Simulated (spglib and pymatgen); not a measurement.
```
LaAl3Au
1.0
   -2.18146     2.18146     5.46097
    2.18146    -2.18146     5.46097
    2.18146     2.18146    -5.46097
La Al Au
1 3 1
Direct
  0.98908   0.98908   0.00000
  0.39835   0.39835   0.00000
  0.25027   0.75027   0.50000
  0.75027   0.25027   0.50000
  0.62802   0.62802   0.00000
```

Give the reciprocal lattice vectors (with 2π) and the volume of the Brillouin zone.

rows in 1/Å:
```
0.0000  1.4401  0.5753
1.4401  0.0000  0.5753
1.4401  1.4401  0.0000
```

Zone volume 2.386 Å⁻³.

Reduce the Γ-centred 11×11×11 Monkhorst–Pack mesh by symmetry and time reversal: how many points are left?

126 of 1331.

Structure: Materials Project mp-1069603, relaxed with DFT. (spglib and pymatgen; tolerance 0.01 Å.)
